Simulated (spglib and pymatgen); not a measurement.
```cif
data_BGdRh3
_chemical_formula_sum 'Gd1 B1 Rh3'
_space_group_name_H-M_alt 'Pm-3m'
_space_group_IT_number 221
_space_group_name_Hall '-P 4 2 3'
_cell_length_a 4.19647
_cell_length_b 4.19647
_cell_length_c 4.19647
_cell_angle_alpha 90.000
_cell_angle_beta 90.000
_cell_angle_gamma 90.000
loop_
_atom_site_label
_atom_site_type_symbol
_atom_site_symmetry_multiplicity
_atom_site_Wyckoff_symbol
_atom_site_fract_x
_atom_site_fract_y
_atom_site_fract_z
_atom_site_occupancy
Gd1 Gd 1 a 0.00000 0.00000 0.00000 1
B1 B 1 b 0.50000 0.50000 0.50000 1
Rh1 Rh 3 c 0.00000 0.50000 0.50000 1
```

**Question.** Decompose the zone-centre vibrations into irreducible representations and say which are IR or Raman active.

**Answer.** Point group m-3m, 5 atoms in the primitive cell, 15 modes. Γ = 4T1u + T2u. Acoustic: T1u. IR active: 3T1u. Raman active: none. Silent: T2u. (Labels as in phonopy's character tables, standard setting.)

**Question.** Which tensor components does the point group allow?

**Answer.** 
```
Item                                                                                   Result
------------------------  -------------------------------------------------------------------
Point group                                                                              m-3m
Centre of inversion                                                                       yes
Chiral (Sohncke) group                                                                     no
Spontaneous polarisation                                                            forbidden
Dielectric tensor                                       1 independent; non-zero ε11, ε22, ε33
Piezoelectric tensor                                                                 all zero
Elastic tensor            3 independent; non-zero C11, C12, C13, C22, C23, C33, C44, C55, C66
```

(Cartesian frame: a along x, b in the xy plane; Voigt indices.)

The structure is the DFT-relaxed one (GGA, GGA+U or r2SCAN) of Materials Project entry mp-19840. (spglib and pymatgen; tolerance 0.01 Å.)
